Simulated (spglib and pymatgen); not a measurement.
```
CELL_PARAMETERS angstrom
      0.00000     5.78826     5.78826
      5.78826     0.00000     5.78826
      5.78826     5.78826     0.00000
ATOMIC_POSITIONS crystal
  Cd 0.50000 0.50000 0.50000
  Cd 0.75000 0.75000 0.75000
  In 0.62500 0.12500 0.12500
  In 0.12500 0.12500 0.62500
  In 0.12500 0.62500 0.12500
  In 0.12500 0.12500 0.12500
  Se 0.36548 0.36548 0.36548
  Se 0.34644 0.88452 0.88452
  Se 0.36548 0.36548 0.90356
  Se 0.88452 0.34644 0.88452
  Se 0.90356 0.36548 0.36548
  Se 0.88452 0.88452 0.88452
  Se 0.36548 0.90356 0.36548
  Se 0.88452 0.88452 0.34644
```

Q: Write the same structure as an XYZ file.

A: 
```xyz
14
Lattice="0.0000 5.7883 5.7883 5.7883 0.0000 5.7883 5.7883 5.7883 0.0000" Properties=species:S:1:pos:R:3 pbc="T T T"
Cd     5.7883     5.7883     5.7883
Cd     8.6824     8.6824     8.6824
In     1.4471     4.3412     4.3412
In     4.3412     4.3412     1.4471
In     4.3412     1.4471     4.3412
In     1.4471     1.4471     1.4471
Se     4.2310     4.2310     4.2310
Se    10.2397     7.1251     7.1251
Se     7.3455     7.3455     4.2310
Se     7.1251    10.2397     7.1251
Se     4.2310     7.3455     7.3455
Se    10.2397    10.2397    10.2397
Se     7.3455     4.2310     7.3455
Se     7.1251     7.1251    10.2397
```

Structure: Materials Project mp-22587, relaxed with DFT. (spglib and pymatgen; tolerance 0.01 Å.)
